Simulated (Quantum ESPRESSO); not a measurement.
# Magnetic state of HoS2 from several starts, part 2 of 2

Aim: find out which collinear order of HoS2 costs least.

Quantum ESPRESSO 7.5; PW91; plane waves with SSSP 1.3 efficiency PBE potentials, no spin-orbit coupling.

So far, absolute magnetization (μB): step 2 (run 1, typed as ferro ++) 7.79; step 3 (run 2, typed as antiferro +−) 7.64.

### Step 5. An input with a fault

As a test, an input with a fault in it is run.

The input, pw.in:

```
&CONTROL
  calculation = 'scf'
  prefix = 'pwscf'
  outdir = './tmp'
  pseudo_dir = './pseudo'
  disk_io = 'nowf'
/
&SYSTEM
  ibrav = 0
  nat = 6
  ntyp = 2
  ecutwfc = 50
  ecutrho = 400
  nbnd = 48
  input_dft = 'pw91'
  occupations = 'smearing'
  smearing = 'fd'
  degauss = 0.00183747
  nspin = 2
  starting_magnetization(1) = 0.1905
  starting_magnetization(2) = 0
/
&ELECTRONS
  conv_thr = 1.2d-08
  electron_maxstep = 50
  mixing_beta = 0.3
/
ATOMIC_SPECIES
Ho    164.9303 Ho.paw.z_21.atompaw.wentzcovitch.v1.2.upf
S      32.0600 s_pbe_v1.4.uspp.F.UPF
CELL_PARAMETERS bohr
   3.8370829100    0.0000000000    0.0000000000
   0.0000000000    3.8370829100    0.0000000000
   0.0000000000    0.0000000000    7.9019304100
ATOMIC_POSITIONS crystal
Ho      0.0000000000    0.5000000000    0.7267125700
Ho      0.5000000000    0.0000000000    0.2732874300
S       0.0000000000    0.0000000000    0.0000000000
S       0.5000000000    0.5000000000    0.0000000000
S       0.0000000000    0.5000000000    0.3683761100
S       0.5000000000    0.0000000000    0.6316238900
K_POINTS automatic
6 6 6 0 0 0
```

On the command line:

```bash
$ OMP_NUM_THREADS=1 mpirun -n 2 pw.x -nk 2 -in pw.in > pw.out
```

Output:

```text
[banner, memory and clock lines left out]
Program PWSCF v.7.5 starts

     file Ho.paw.z_21.atompaw.wentzcovitch.v1.2.upf: wavefunction(s)  6S 0P 5D 0D 4F 0F renormalized

     IMPORTANT: XC functional enforced from input :
     Exchange-correlation= PW91
                           (   1   4   2   2   0   0   0)
     Any further DFT definition will be discarded
     Please, verify this is what you really want

     Message from routine setup:
     using ibrav=0 with symmetry is DISCOURAGED, use correct ibrav instead

     bravais-lattice index     =            0
     lattice parameter (alat)  =       3.8371  a.u.
     unit-cell volume          =     116.3417 (a.u.)^3
     number of atoms/cell      =            6
     number of atomic types    =            2
     number of electrons       =        66.00
     number of Kohn-Sham states=           48
     kinetic-energy cutoff     =      50.0000  Ry
     charge density cutoff     =     400.0000  Ry
     scf convergence threshold =      1.2E-08
     mixing beta               =       0.3000
     number of iterations used =            8  plain     mixing
     Exchange-correlation= PW91
                           (   1   4   2   2   0   0   0)

     [... lines left out ...]
     PseudoPot. # 1 for Ho read from file:
     Ho.paw.z_21.atompaw.wentzcovitch.v1.2.upf
     Pseudo is Projector augmented-wave + core cor, Zval = 21.0

     PseudoPot. # 2 for S  read from file:
     s_pbe_v1.4.uspp.F.UPF
     Pseudo is Ultrasoft + core correction, Zval =  6.0

     atomic species   valence    mass     pseudopotential
     Ho               21.00   164.93030     Ho( 1.00)
     S                 6.00    32.06000     S ( 1.00)

     Starting magnetic structure
     atomic species   magnetization
     Ho              0.191
     S               0.000

     16 Sym. Ops., with inversion, found ( 8 have fractional translation)

   Cartesian axes

     site n.     atom                  positions (alat units)
         1        Ho     tau(   1) = (   0.0000000   0.5000000   1.4965619  )
         2        Ho     tau(   2) = (   0.5000000   0.0000000   0.5627969  )
         3        S      tau(   3) = (   0.0000000   0.0000000   0.0000000  )
         4        S      tau(   4) = (   0.5000000   0.5000000   0.0000000  )
         5        S      tau(   5) = (   0.0000000   0.5000000   0.7586186  )
         6        S      tau(   6) = (   0.5000000   0.0000000   1.3007402  )

     number of k points=    40  Fermi-Dirac smearing, width (Ry)=  0.0018

     Dense  grid:    15723 G-vectors     FFT dimensions: (  30,  30,  54)

     Smooth grid:     5595 G-vectors     FFT dimensions: (  18,  18,  36)

     Generating pointlists ...
     new r_m :   0.3027 (alat units)  1.1613 (a.u.) for type    1
     new r_m :   0.2917 (alat units)  1.1192 (a.u.) for type    2

     Initial potential from superposition of free atoms

     starting charge      65.9913, renormalised to      66.0000
     Starting wfcs are   80 randomized atomic wfcs
     Checking if some PAW data can be deallocated...

     Self-consistent Calculation

     iteration #  1     ecut=    50.00 Ry     beta= 0.30
     Davidson diagonalization with overlap
     ethr =  1.00E-02,  avg # of iterations =  9.1

     total energy              =   -1733.48638462 Ry
     estimated scf accuracy    <       0.92859441 Ry

     total magnetization       =     0.76 Bohr mag/cell
     absolute magnetization    =     0.79 Bohr mag/cell

     [... further iterations left out ...]

     iteration # 14     ecut=    50.00 Ry     beta= 0.30
     Davidson diagonalization with overlap
     ethr =  2.64E-11,  avg # of iterations =  1.2

     Magnetic moment per site  (integrated on atomic sphere of radius R)
     atom   1 (R=0.303)  charge= 13.4375  magn=  0.0000
     atom   2 (R=0.303)  charge= 13.4375  magn=  0.0000
     atom   3 (R=0.292)  charge=  2.6202  magn=  0.0000
     atom   4 (R=0.292)  charge=  2.6202  magn=  0.0000
     atom   5 (R=0.292)  charge=  2.4399  magn=  0.0000
     atom   6 (R=0.292)  charge=  2.4399  magn=  0.0000

     End of self-consistent calculation

     [... lines left out ...]
     the Fermi energy is    87.9676 ev

!    total energy              =   -1734.61874876 Ry
     estimated scf accuracy    <          1.2E-09 Ry
     smearing contrib. (-TS)   =      -0.00034019 Ry
     internal energy E=F+TS    =   -1734.61840857 Ry

     The total energy is F=E-TS. E is the sum of the following terms:
     one-electron contribution =     210.77444480 Ry
     hartree contribution      =      97.54462202 Ry
     xc contribution           =    -117.33486440 Ry
     ewald contribution        =    -942.10257717 Ry
     one-center paw contrib.   =    -983.50003383 Ry

     total magnetization       =     0.00 Bohr mag/cell
     absolute magnetization    =     0.00 Bohr mag/cell

     convergence has been achieved in  14 iterations
```

The job ended after 47 s (2 MPI ranks of AMD EPYC 9R45, shared host; peak memory 0.38 GiB; 93 s of CPU time).

The run converged, but its input is faulty, so its numbers are not to be trusted.

The fault in the input: cell vectors in angstrom declared as bohr.

Side by side:

| quantity | this run | same start on sound input | difference |
| --- | --- | --- | --- |
| largest moment (μB) | 0 | 3.7676 | -3.77 |
| magnetization (μB) | 0 | 7.779 | -7.78 |
| absolute magnetization (μB) | 0 | 7.791 | -7.79 |

One result that differs is the largest moment, 0 μB against 3.77 μB.

### Step 6. Ranking

An order is kept where moments of 0.15 μB or more survive with the typed signs; meshes match where a doubled cell samples the same k points as the first cell.

Orders:

| start | final state | typed order kept | energy over the lowest (meV a seeded atom) | largest site moment (μB) | net moment (μB a cell of the first run) | mesh matched | CPU time (s) |
| --- | --- | --- | --- | --- | --- | --- | --- |
| ferro ++ | ferromagnetic | yes | 3.612 | 3.768 | 7.779 | yes | 367.6 |
| antiferro +- | antiferromagnetic | yes | 0 | 3.757 | 8.07e-4 | yes | 1119 |
| no spin polarisation | non-magnetic | - | 2966 | 0 | 0 | yes | 214.4 |

### Step 7. Results

| Quantity | Value |
| --- | --- |
| lowest state found | antiferromagnetic (from antiferro +-) |
| largest site moment | 3.76 μB |
| next state with moments | ferromagnetic, 3.61 meV a seeded atom higher |
| state without moments | 2966 meV a seeded atom higher |

What this shows: Forming the moments gains more than four times the spread of the orders, as local moments do. This is the lowest of 3 collinear or spinless starts, no proof of the ground state. Open 4f shells have many stationary orbital fillings, so the state need not be the lowest, and spin-only moments miss the orbital part. Without a U the 4f states are treated as itinerant, which they seldom are. The pseudopotentials were made with another functional, an inconsistency that can move energies.

[Logs and program files are shortened in this print: banners, set-up blocks, solver, clock and traceback lines can be left out without a mark of their own.]

[Logs are printed without paths, hosts, clocks, repeated set-up lines and the standing remarks that a program may print on its own settings, such as how far it seeks lower states.]

[Hosts, paths, dates, database ids (printed as entryN), source tags and the programs' standing remarks are cut or masked in the printed files.]

[Where a cell is said to come from a database of computed structures, the database is the Materials Project.]
